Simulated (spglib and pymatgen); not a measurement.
Space group Fm-3m (No. 225); a = 10.514 Å, b = 10.514 Å, c = 10.514 Å, α = 90.00°, β = 90.00°, γ = 90.00°

```csv
atom,site,symmetry,x,y,z
Nb,8c,-43m,0.2500,0.2500,0.2500
Nb,4a,m-3m,0.0000,0.0000,0.0000
Ni,32f,.3m,0.3845,0.3845,0.3845
Ni,48h,m.m2,0.0000,0.1720,0.1720
B,24e,4m.m,0.0000,0.0000,0.2672
```

Question: Compute the powder pattern for Cu Kα radiation (λ = 1.54184 Å).

Answer: Simulated powder pattern, Cu Kα, λ = 1.54184 Å (kinematic, ideal powder, no thermal factors, no anomalous dispersion; the 30 strongest lines at most, above 1 %, up to 2θ = 90°):

```json
[
 {"2θ (°)": "14.59", "d (Å)": "6.071", "I/Imax (%)": "1.8", "hkl": "(111)"},
 {"2θ (°)": "23.94", "d (Å)": "3.717", "I/Imax (%)": "1.9", "hkl": "(220)"},
 {"2θ (°)": "28.15", "d (Å)": "3.170", "I/Imax (%)": "3.4", "hkl": "(311)"},
 {"2θ (°)": "29.43", "d (Å)": "3.035", "I/Imax (%)": "1.6", "hkl": "(222)"},
 {"2θ (°)": "34.11", "d (Å)": "2.629", "I/Imax (%)": "1.1", "hkl": "(400)"},
 {"2θ (°)": "38.28", "d (Å)": "2.351", "I/Imax (%)": "28", "hkl": "(420)"},
 {"2θ (°)": "42.10", "d (Å)": "2.146", "I/Imax (%)": "39", "hkl": "(422)"},
 {"2θ (°)": "44.79", "d (Å)": "2.024", "I/Imax (%)": "100", "hkl": "(333)+(511)"},
 {"2θ (°)": "49.01", "d (Å)": "1.859", "I/Imax (%)": "26", "hkl": "(440)"},
 {"2θ (°)": "51.41", "d (Å)": "1.777", "I/Imax (%)": "20", "hkl": "(531)"},
 {"2θ (°)": "52.20", "d (Å)": "1.752", "I/Imax (%)": "7.8", "hkl": "(600)+(442)"},
 {"2θ (°)": "55.25", "d (Å)": "1.662", "I/Imax (%)": "4.2", "hkl": "(620)"},
 {"2θ (°)": "57.47", "d (Å)": "1.603", "I/Imax (%)": "2.2", "hkl": "(533)"},
 {"2θ (°)": "58.20", "d (Å)": "1.585", "I/Imax (%)": "8.0", "hkl": "(622)"},
 {"2θ (°)": "63.84", "d (Å)": "1.458", "I/Imax (%)": "1.2", "hkl": "(640)"},
 {"2θ (°)": "66.55", "d (Å)": "1.405", "I/Imax (%)": "1.3", "hkl": "(642)"},
 {"2θ (°)": "71.83", "d (Å)": "1.314", "I/Imax (%)": "4.1", "hkl": "(800)"},
 {"2θ (°)": "74.40", "d (Å)": "1.275", "I/Imax (%)": "7.5", "hkl": "(644)+(820)"},
 {"2θ (°)": "76.95", "d (Å)": "1.239", "I/Imax (%)": "27", "hkl": "(660)+(822)"},
 {"2θ (°)": "78.84", "d (Å)": "1.214", "I/Imax (%)": "13", "hkl": "(751)+(555)"},
 {"2θ (°)": "81.96", "d (Å)": "1.176", "I/Imax (%)": "2.4", "hkl": "(840)"},
 {"2θ (°)": "83.82", "d (Å)": "1.154", "I/Imax (%)": "4.4", "hkl": "(911)+(753)"},
 {"2θ (°)": "86.91", "d (Å)": "1.121", "I/Imax (%)": "1.7", "hkl": "(664)"},
 {"2θ (°)": "88.76", "d (Å)": "1.102", "I/Imax (%)": "3.9", "hkl": "(931)"}
]
```

Structure: Materials Project mp-1210153, relaxed with DFT. By spglib and pymatgen, symprec 0.01 Å.
